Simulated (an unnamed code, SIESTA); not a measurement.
# One structure in several programs: V3Re (P1, 4 atoms in the cell)

Self-consistent single point.

```
V3Re
1.0
    0.00000     3.00145     3.00145
    3.00145     0.00000     3.00145
    3.00145     3.00145     0.00000
V Re
3 1
Cartesian
  4.49132   4.54836   4.55206
  1.49419   1.52481   1.51392
 -0.02974  -0.05907  -0.06124
  3.04856   2.99025   2.99961
```

Shared settings, as the unnamed code writes them: kpoints.mp_grid.grid = 8 8 8; scf.occupations.method = gaussian; scf.occupations.width = 0.1 eV. Potentials and cutoffs stand in the table.

```csv
code,model,pressure (GPa),cutoff
unnamed code,"LDA (PW92), default PAW files made with PBE",-11.03,default
SIESTA,"LDA PW92, numerical atomic orbitals DZP, PseudoDojo LDA standard norm-conserving potentials (rewritten from UPF to PSML)",-14.42,grid 400 Ry
```

On the unnamed code's run: spin-orbit coupling is off. Spin polarisation is off.

The spread over the programs that give each value: pressure within 3.39 GPa.

SIESTA uses small atom-centred bases, whose incompleteness enters pressures, forces and empty levels differently from a plane-wave cutoff. The unnamed code's pressure is given at a fixed set of plane waves, as the other plane-wave codes print theirs; with its correction for the finite basis it is -10.94 GPa.

On the base mesh (5 5 5) the same programs gave: the unnamed code pressure -10.49 GPa; SIESTA pressure -13.87 GPa.

The values differ from the base mesh's, so the mesh still matters here: the table compares the programs at equal settings.

The starting cell comes from a database of computed structures (which also holds hypothetical and non-ambient phases and stackings), without a prior relaxation at this level. Its atoms were displaced at random from the sites of space group no. 225.

Keys are those of the unnamed code.
